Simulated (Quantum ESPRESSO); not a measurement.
Input and output of a self-consistent single point for Os (P-3m1, 2 atoms in the cell) (Quantum ESPRESSO).

Computed with PBE, GBRV 1.5 ultrasoft (PBE) pseudopotentials (plane waves; Quantum ESPRESSO 7.5).

The change in words: lattice scaled by 0.98; degauss: 0.0073499 Ry → 0.0036749 Ry. Reference geometry:
```
Os
1.0
    1.35817    -2.35243     0.00000
    1.35817     2.35243     0.00000
    0.00000     0.00000     4.29840
Os
2
Direct
  0.33333   0.66667   0.26163
  0.66667   0.33333   0.75000
```

Reference input (self-consistent single point, DFT, PBE, plane waves, GBRV 1.5 ultrasoft (PBE) pseudopotentials): ecutwfc = 40 Ry; ecutrho = 320 Ry; occupations = smearing; smearing = fermi-dirac; degauss = 0.0073499 Ry; potentials = {Os: os_pbe_v1.2.uspp.F.UPF}; K_POINTS = automatic 10 10 6 0 0 0; conv_thr = 1e-10 Ry. This run's input differs from it in these lines:

```diff
@@ -16,3 +16,3 @@
  smearing = 'fermi-dirac'
- degauss = 0.0073499
+ degauss = 0.0036749
 /
@@ -29,5 +29,5 @@
 CELL_PARAMETERS angstrom
-   1.358174970    -2.352428053     0.000000000
-   1.358174970     2.352428053     0.000000000
-   0.000000000     0.000000000     4.298400000
+   1.331011093    -2.305378839     0.000000000
+   1.331011093     2.305378839     0.000000000
+   0.000000000     0.000000000     4.212432000
```

Output, abridged:

```
     Self-consistent Calculation

     iteration #  1     ecut=    40.00 Ry     beta= 0.70

     negative rho (up, down):  2.644E-01 0.000E+00

     total energy              =    -397.03782876 Ry
     estimated scf accuracy    <       0.32785748 Ry

     iteration #  2     ecut=    40.00 Ry     beta= 0.70

     negative rho (up, down):  2.607E-01 0.000E+00

     total energy              =    -397.12406753 Ry
     estimated scf accuracy    <       0.01931138 Ry

     iteration #  3     ecut=    40.00 Ry     beta= 0.70

     negative rho (up, down):  2.609E-01 0.000E+00

     total energy              =    -397.12761634 Ry
     estimated scf accuracy    <       0.00010689 Ry

   [... 5 blocks of this kind left out ...]

     iteration #  9     ecut=    40.00 Ry     beta= 0.70

     negative rho (up, down):  2.607E-01 0.000E+00

     total energy              =    -397.12769476 Ry
     estimated scf accuracy    <          7.6E-10 Ry

     iteration # 10     ecut=    40.00 Ry     beta= 0.70

     negative rho (up, down):  2.607E-01 0.000E+00
     End of self-consistent calculation

     the Fermi energy is    29.0617 ev

!    total energy              =    -397.12769476 Ry
     estimated scf accuracy    <          3.1E-11 Ry
     smearing contrib. (-TS)   =      -0.00066919 Ry
     internal energy E=F+TS    =    -397.12702557 Ry

     convergence has been achieved in  10 iterations

     negative rho (up, down):  2.607E-01 0.000E+00

     Forces acting on atoms (cartesian axes, Ry/au):

     atom    1 type  1   force =     0.00000000    0.00000000   -0.04674207
     atom    2 type  1   force =     0.00000000    0.00000000    0.04674207

     Total force =     0.066103     Total SCF correction =     0.000003

     negative rho (up, down):  2.607E-01 0.000E+00
          total   stress  (Ry/bohr**3)                   (kbar)     P=      506.54
   0.00346978   0.00000000   0.00000000          510.42        0.00        0.00
   0.00000000   0.00346978   0.00000000            0.00      510.42        0.00
   0.00000000   0.00000000   0.00339063            0.00        0.00      498.78

   JOB DONE.
```

The run converged in 10 iterations. Against the reference run the free energy rises by 175 meV/atom, the pressure goes from 17.50 to 50.65 GPa and the largest force goes from 0.906 to 1.202 eV/Å.

The starting cell has typed, rounded lattice constants, without a prior relaxation at this level. Its lattice was rescaled by up to half a per cent. One atom was moved a little off its site on purpose. For this run, on top of that: lattice scaled by 0.98. Spin polarisation is off. With a pressure of about 51 GPa the cell is away from its equilibrium volume at this level. Forces in this geometry exceed 1 eV/Å.

Cost on one core of a shared machine: roughly 40 s.
